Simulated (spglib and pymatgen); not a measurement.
# CsYbCl$_{3}$: a form to analyse

```cif
data_Cl3CsYb
_chemical_formula_sum 'Cs1 Yb1 Cl3'
_space_group_name_H-M_alt 'Pm-3m'
_space_group_IT_number 221
_space_group_name_Hall '-P 4 2 3'
_cell_length_a 5.42572
_cell_length_b 5.42572
_cell_length_c 5.42572
_cell_angle_alpha 90.000
_cell_angle_beta 90.000
_cell_angle_gamma 90.000
loop_
_atom_site_label
_atom_site_type_symbol
_atom_site_symmetry_multiplicity
_atom_site_Wyckoff_symbol
_atom_site_fract_x
_atom_site_fract_y
_atom_site_fract_z
_atom_site_occupancy
Cs1 Cs 1 a 0.00000 0.00000 0.00000 1
Yb1 Yb 1 b 0.50000 0.50000 0.50000 1
Cl1 Cl 3 c 0.00000 0.50000 0.50000 1
```

Q: List the strongest reflections for neutron radiation (λ = 1.5401 Å).

A: Simulated powder pattern, neutron, λ = 1.5401 Å (kinematic, ideal powder, no thermal factors, coherent scattering alone; the 30 strongest lines at most, above 1 %, up to 2θ = 90°):

| 2θ (°) | I/Imax (%) | hkl |
|---|---|---|
| 16.32 | 47 | (100) |
| 23.16 | 12 | (110) |
| 28.46 | 37 | (111) |
| 32.98 | 96 | (200) |
| 37.01 | 39 | (210) |
| 40.69 | 8.2 | (211) |
| 47.33 | 100 | (220) |
| 50.40 | 29 | (221)+(300) |
| 53.33 | 5.2 | (310) |
| 56.16 | 33 | (311) |
| 58.90 | 47 | (222) |
| 61.56 | 17 | (320) |
| 64.15 | 7.8 | (321) |
| 69.18 | 28 | (400) |
| 71.63 | 27 | (410)+(322) |
| 74.05 | 4.8 | (411)+(330) |
| 76.43 | 21 | (331) |
| 78.80 | 95 | (420) |
| 81.14 | 23 | (421) |
| 83.47 | 2.8 | (332) |
| 88.10 | 85 | (422) |

The structure is the DFT-relaxed one (GGA, GGA+U or r2SCAN) of Materials Project entry mp-1070599. Analysis: spglib and pymatgen, 0.01 Å.
